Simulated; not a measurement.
Input for the program: R-RI-MP2/aug-cc-pV(T+d)Z on PH3 (SMILES P) with ghost functions, monomers drawn apart or pushed together. Files ending in .json are basis or fitting sets from the Basis Set Exchange.

Input for the program:
```yaml
crystal:
  periodic: [false, false, false]
  atoms:
    - {symbol: P, position_ang: [-0.56684212, -0.29835991, 0.01333180]}
    - {symbol: H, position_ang: [-0.58361904, -0.45658867, -1.39713264]}
    - {symbol: H, position_ang: [-1.60489288, 0.66495998, 0.01556247]}
    - {symbol: H, position_ang: [0.46467705, 0.67164931, -0.00980295]}
basis:
  gaussian:
    orbitals: aug-cc-pV_T+d_Z.json
    fitting: {mean_field: def2-universal-JKFIT, correlation: aug-cc-pVTZ-RIFIT.json}
    ghost_atoms:
      - {symbol: C, position_ang: [-0.50949247, -0.18322501, 6.65982687]}
      - {symbol: Cl, position_ang: [-0.50656311, 1.55415945, 6.20227064]}
      - {symbol: H, position_ang: [-0.51402354, -0.76800193, 5.74503995]}
      - {symbol: H, position_ang: [0.38482898, -0.38146791, 7.24244992]}
      - {symbol: H, position_ang: [-1.40100476, -0.37695008, 7.24827059]}
magnetization: {spin_polarized: false}
correlation: {method: mp2, electrons: outside_noble_gas}
scf: {lower_state_search: off}
```

What total energy does the run end on?

-342.6637 hartree.
